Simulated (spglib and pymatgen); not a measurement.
```
TaBRu
1.0
   10.82235     0.00000     0.00000
    0.00000     3.14789     0.00000
    0.00000     0.00000     6.31433
Ta B Ru
6 6 6
Cartesian
 10.35082   0.00000   1.40159
  0.47153   0.00000   4.91274
  5.88270   0.00000   1.40159
  4.93965   0.00000   4.91274
  2.70559   0.00000   0.90952
  8.11676   0.00000   5.40481
  0.90767   1.57394   0.31490
  9.91468   1.57394   5.99943
  4.50350   1.57394   0.31490
  6.31885   1.57394   5.99943
  2.70559   0.00000   3.47920
  8.11676   0.00000   2.83513
  1.35312   1.57394   2.69294
  9.46923   1.57394   3.62139
  4.05806   1.57394   2.69294
  6.76429   1.57394   3.62139
  2.70559   1.57394   5.04149
  8.11676   1.57394   1.27284
```

Problem. Determine the space group and list the independent atoms.

Solution. Orthorhombic, point group mmm, Pearson symbol oP18; the primitive cell holds 18 atoms. Sites, in one of the equivalent choices of origin:

Space group Pmma (No. 51); a = 10.8224 Å, b = 3.1479 Å, c = 6.3143 Å, α = β = γ = 90.00°

| atom | site | symmetry | x | y | z |
|---|---|---|---|---|---|
| Ta | 4i | .m. | 0.5436 | 0.0000 | 0.2220 |
| Ta | 2e | mm2 | 0.2500 | 0.0000 | 0.1440 |
| B | 4j | .m. | 0.0839 | 0.5000 | 0.0499 |
| B | 2e | mm2 | 0.2500 | 0.0000 | 0.5510 |
| Ru | 4j | .m. | 0.1250 | 0.5000 | 0.4265 |
| Ru | 2f | mm2 | 0.7500 | 0.5000 | 0.2016 |

Coordinates from mp-1205358 of the Materials Project (computed, not measured). Worked out with spglib and pymatgen to 0.01 Å.
